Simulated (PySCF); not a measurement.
SMILES C(=O)CS at its B3LYP/def2-SVP optimised geometry (Å):

```
8

O      1.4100    -1.2074    -0.8819
C      0.7370    -0.7389     0.0000
C     -0.7756    -0.7389     0.0000
S     -1.4100     0.9863     0.0000
H      1.1966    -0.2248     0.8845
H     -1.1586    -1.3174    -0.8526
H     -1.1520    -1.1746     0.9400
H     -0.9284     1.3174    -1.2214
```

Calculation: B3LYP/def2-TZVP run with PySCF 2.14.0.

Map of the log10 of the electron density (e/bohr³), floored at −4 on the plane z = 0.8 Å:

```
|                           |
|     ........              |
|   ..::::::::.             |
|  .::---==---:..           |
| .:--==+++==--:.           |
|.:--=++***++==-:.          |
|.:-=+**###**+=--:.         |
|:-=+**#%%%#**+=-::..       |
|:-=+*#%%%%%#*+=--:::.      |
|:-=+*#%%%%%#*+==----:..    |
|:-=+*#%%%%%#*++==+==-:.    |
|:-=+*##%%%##*+++***+=-:.   |
|:-==+*#####**+**###*+=-.   |
|.:-=++**####***#%@@#*+-:   |
|.::-=+**#####*#%@@@%*+-:   |
| .:-=+*#%%%%###%@@@%*+-:   |
|  .:-+*#%@@%###%%%%#*=-:   |
|  .:-+*%@@@%#######*+=-.   |
|  .:-+*#@@%%#******+=-:.   |
|   :-=+##%##*++++++==-:.   |
|   .:-=+****++======-:.    |
|    .:-=+++==-------::.    |
|    ..:------:::::::..     |
|      .:::::........       |
|        ...                |
|                           |
|                           |
```
Scale: ten equal steps from -4.00 (start of ' ') to -0.488 (end of '@'), in the order ' .:-=+*#%@'; x runs from -3.50 to 3.50, y from -3.50 (bottom) to 3.50 (top).
